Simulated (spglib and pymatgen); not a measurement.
NaSmSe2 structure problem

Space group R-3m, hexagonal axes (No. 166); a = 4.211 Å, b = 4.211 Å, c = 20.805 Å, α = 90.00°, β = 90.00°, γ = 120.00°

```
atom  site  symmetry       x       y       z
----  ----  --------  ------  ------  ------
Na      3a       -3m  0.0000  0.0000  0.0000
Sm      3b       -3m  0.0000  0.0000  0.5000
Se      6c        3m  0.0000  0.0000  0.2453
```

List the strongest reflections for Cu Kα radiation (λ = 1.54184 Å).

Simulated powder pattern, Cu Kα, λ = 1.54184 Å (kinematic, ideal powder, no thermal factors, no anomalous dispersion; the 30 strongest lines at most, above 1 %, up to 2θ = 90°):

```csv
2θ (°),I/Imax (%),hkl
12.76,42,(0003)
24.79,21,(1 0 -1 1)
29.93,100,(1 0 -1 4)
32.65,7.4,(0 1 -1 5)
38.96,1.0,(0009)
39.10,11,(1 0 -1 7)
42.70,37,(0 1 -1 8)
42.96,37,(1 1 -2 0)
45.00,11,(1 1 -2 3)
50.23,3.1,(0 2 -2 1)
52.80,6.3,(0 0 0 12)
53.24,19,(0 2 -2 4)
54.67,5.1,(0 1 -1 11)
54.98,1.7,(2 0 -2 5)
59.38,1.9,(1 1 -2 9)
59.48,3.2,(0 2 -2 7)
62.18,12,(2 0 -2 8)
67.53,1.1,(0 0 0 15)
68.19,2.5,(2 1 -3 1)
70.34,16,(1 1 -2 12)
70.71,16,(2 1 -3 4)
71.93,2.3,(2 0 -2 11)
72.20,1.6,(1 2 -3 5)
76.13,3.2,(2 1 -3 7)
78.02,5.6,(1 0 -1 16)
78.55,12,(1 2 -3 8)
78.72,6.1,(3 0 -3 0)
80.17,2.2,(3 0 -3 3)+(0 3 -3 3)
83.46,3.8,(1 1 -2 15)
87.59,2.9,(1 2 -3 11)
```

The structure is the DFT-relaxed one (GGA, GGA+U or r2SCAN) of Materials Project entry mp-999450. Analysis: spglib and pymatgen, 0.01 Å.
